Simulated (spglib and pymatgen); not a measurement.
Input:

```yaml
crystal:
  lattice:
    - [4.22500, 0.00000, 0.00000]
    - [0.00000, 4.22500, 0.00000]
    - [0.00000, 0.00000, 5.96215]
  atoms:
    - { symbol: In, position: [0.00000, 0.00000, 0.50000] }
    - { symbol: Ga, position: [0.50000, 0.50000, 0.00000] }
    - { symbol: As, position: [0.50000, 0.00000, 0.76848] }
    - { symbol: As, position: [0.00000, 0.50000, 0.23152] }
```

**Question.** Find the space group, the conventional cell and the occupied Wyckoff positions.

**Answer.** Tetragonal, point group -42m, Pearson symbol tP4; the primitive cell holds 4 atoms. Sites, in one of the equivalent choices of origin:

Space group P-4m2 (No. 115); a = b = 4.2250 Å, c = 5.9622 Å, α = β = γ = 90.00°

```tsv
atom	site	symmetry	x	y	z
In	1d	-4m2	0.0000	0.0000	0.5000
Ga	1b	-4m2	0.5000	0.5000	0.0000
As	2g	2mm.	0.0000	0.5000	0.2315
```

Structure: Materials Project mp-1223781, relaxed with DFT. (spglib and pymatgen; tolerance 0.01 Å.)
